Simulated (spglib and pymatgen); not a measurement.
Space group P6₃/mmc (No. 194); a = b = 4.053 Å, c = 8.040 Å, α = β = 90.00°, γ = 120.00°

```csv
atom,site,symmetry,x,y,z
Pr,2c,-6m2,0.3333,0.6667,0.2500
H,2d,-6m2,0.6667,0.3333,0.2500
Se,2a,-3m.,0.0000,0.0000,0.0000
```

Question: List all atoms of the conventional cell.

Answer: 6 atoms, in fractional coordinates:

```json
[
 {"atom": "Pr", "x": "0.3333", "y": "0.6667", "z": "0.2500"},
 {"atom": "Pr", "x": "0.6667", "y": "0.3333", "z": "0.7500"},
 {"atom": "H", "x": "0.3333", "y": "0.6667", "z": "0.7500"},
 {"atom": "H", "x": "0.6667", "y": "0.3333", "z": "0.2500"},
 {"atom": "Se", "x": "0.0000", "y": "0.0000", "z": "0.0000"},
 {"atom": "Se", "x": "0.0000", "y": "0.0000", "z": "0.5000"}
]
```

Coordinates from mp-1025029 of the Materials Project (computed, not measured). By spglib and pymatgen, symprec 0.01 Å.
